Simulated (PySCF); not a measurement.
Gas-phase reaction: C3H8O (1-propanol) + 3 C3H4 (allene) = 6 C2H3 (vinyl) + H2O

Method: PySCF energies plus ideal-gas RRHO corrections (1 bar). 'Table' is the NASA 1993 thermochemical table (part measured, part estimated). † marks an energy on the PBE0/def2-TZVP geometry and frequencies. Open shells (unrestricted): C2H3 (vinyl) (multiplicity 2); the rest are closed-shell singlets. The table's entry may be an old estimate for C3H8O (1-propanol), C2H3 (vinyl) (not checked at source).

M06-2X/def2-TZVP† gives ΔH°(298 K) = 1255.2 kJ.

What does PBE0/def2-QZVP† give, and where does the table lie?

PBE0/def2-QZVP†: 1217.0 kJ. Table: 1239.0 kJ.
